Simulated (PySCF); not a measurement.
Gas-phase reaction: 2 Se(CH₃)₂ + CH₄ = 2 H₂Se + CH₃C(CH₃)₂CH₃

Method: PySCF energies plus ideal-gas RRHO corrections (1 bar). † marks an energy on the PBE0/def2-TZVP geometry and frequencies. MP2 and CCSD(T) freeze the core. All species are closed-shell singlets. B3LYP is the form with VWN-RPA correlation. Se: all electrons, no relativistic terms. MP2 isn't extrapolated to the basis-set limit. CCSD(T) isn't extrapolated to the basis-set limit.

| level | ΔH°(298 K), kJ |
|---|---|
| B3LYP/def2-TZVP† | -19 |
| BLYP/def2-TZVP† | … |
| CCSD(T)/def2-SVP† | -103 |
| HF/def2-TZVP† | … |
| MP2/def2-SVP† | … |
| PBE0/def2-SVP† | -61 |
| r2SCAN/def2-TZVP† | -31 |
| LDA/def2-TZVP† | -65 |
| ωB97M-V/def2-TZVP† | … |

Task: Fill in the missing entries.

Result: 
- BLYP/def2-TZVP†, ΔH°(298 K), kJ: -7
- HF/def2-TZVP†, ΔH°(298 K), kJ: -34
- MP2/def2-SVP†, ΔH°(298 K), kJ: -95
- ωB97M-V/def2-TZVP†, ΔH°(298 K), kJ: -41
